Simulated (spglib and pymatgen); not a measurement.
Pr(PdO$_{2}$)$_{2}$ in I4₁/a

```cif
data_O16Pd8Pr4
_chemical_formula_sum 'Pr4 Pd8 O16'
_space_group_name_H-M_alt 'I41/a :1'
_space_group_IT_number 88
_space_group_name_Hall 'I 4bw -1bw'
_cell_length_a 5.90347
_cell_length_b 5.90347
_cell_length_c 10.22819
_cell_angle_alpha 90.000
_cell_angle_beta 90.000
_cell_angle_gamma 90.000
loop_
_space_group_symop_operation_xyz
  'x, y, z'
  '-y, x+1/2, z+1/4'
  '-x+1/2, -y+1/2, z+1/2'
  'y+1/2, -x, z+3/4'
  '-x, -y+1/2, -z+1/4'
  'y, -x, -z'
  'x+1/2, y, -z+3/4'
  '-y+1/2, x+1/2, -z+1/2'
  'x+1/2, y+1/2, z+1/2'
  '-y+1/2, x, z+3/4'
  '-x, -y, z'
  'y, -x+1/2, z+1/4'
  '-x+1/2, -y, -z+3/4'
  'y+1/2, -x+1/2, -z+1/2'
  'x, y+1/2, -z+1/4'
  '-y, x, -z'
loop_
_atom_site_label
_atom_site_type_symbol
_atom_site_symmetry_multiplicity
_atom_site_Wyckoff_symbol
_atom_site_fract_x
_atom_site_fract_y
_atom_site_fract_z
_atom_site_occupancy
Pr1 Pr 4 b 0.00000 0.00000 0.50000 1
Pd1 Pd 8 c 0.00000 0.25000 0.12500 1
O1 O 16 f 0.29702 0.14895 0.05016 1
```

Q: Describe the stacking of atomic layers parallel to (110) and the surface mesh of an ideal cut.

A: Surface mesh 6.601 Å × 6.601 Å, angle 101.6°, area 42.70 Å². The stacking repeats (up to a lateral shift) every 4.174 Å. Layers (atoms within 0.1 Å grouped), per mesh:

```json
[
 {"layer": "1", "height (Å)": "0.00", "atoms": "Pd2", "gap to next (Å)": "0.43"},
 {"layer": "2", "height (Å)": "0.43", "atoms": "O", "gap to next (Å)": "0.39"},
 {"layer": "3", "height (Å)": "0.82", "atoms": "O", "gap to next (Å)": "0.23"},
 {"layer": "4", "height (Å)": "1.04", "atoms": "Pr", "gap to next (Å)": "0.23"},
 {"layer": "5", "height (Å)": "1.27", "atoms": "O", "gap to next (Å)": "0.39"},
 {"layer": "6", "height (Å)": "1.66", "atoms": "O", "gap to next (Å)": "0.43"},
 {"layer": "7", "height (Å)": "2.09", "atoms": "Pd2", "gap to next (Å)": "0.43"},
 {"layer": "8", "height (Å)": "2.51", "atoms": "O", "gap to next (Å)": "0.39"},
 {"layer": "9", "height (Å)": "2.91", "atoms": "O", "gap to next (Å)": "0.23"},
 {"layer": "10", "height (Å)": "3.13", "atoms": "Pr", "gap to next (Å)": "0.23"},
 {"layer": "11", "height (Å)": "3.36", "atoms": "O", "gap to next (Å)": "0.39"},
 {"layer": "12", "height (Å)": "3.75", "atoms": "O", "gap to next (Å)": "0.43"}
]
```

Structure: Materials Project mp-15050, relaxed with DFT. By spglib and pymatgen, symprec 0.01 Å.
